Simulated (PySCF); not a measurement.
Gas-phase reaction: AgCl + 2 H ⇌ AgH + HCl

Computed with PySCF and rigid-rotor harmonic-oscillator thermochemistry at 1 bar. † marks an energy on the PBE0/def2-TZVP geometry and frequencies; other levels use their own. CCSD(T) freezes the core. Open shells (unrestricted): H (multiplicity 2); the rest are closed-shell singlets. Ag: scalar-relativistic def2 core potential, no spin-orbit coupling. CCSD(T) isn't extrapolated to the basis-set limit. Warning, large T1 diagnostic: AgH (CCSD(T)/def2-SVP†).

PBE0/def2-SVP† gives ΔH°(298 K) = -325 kJ.

Task: What do PBE/def2-SVP, PBE0/def2-TZVP, CCSD(T)/def2-SVP† give?

Result: PBE/def2-SVP: -339 kJ; PBE0/def2-TZVP: -335 kJ; CCSD(T)/def2-SVP†: -332 kJ. For scale, ΔH°(298 K) is -325 kJ at this level, -341 kJ at ωB97M-V/def2-TZVP†, and runs from -528 to -203 kJ over the 18 levels computed.
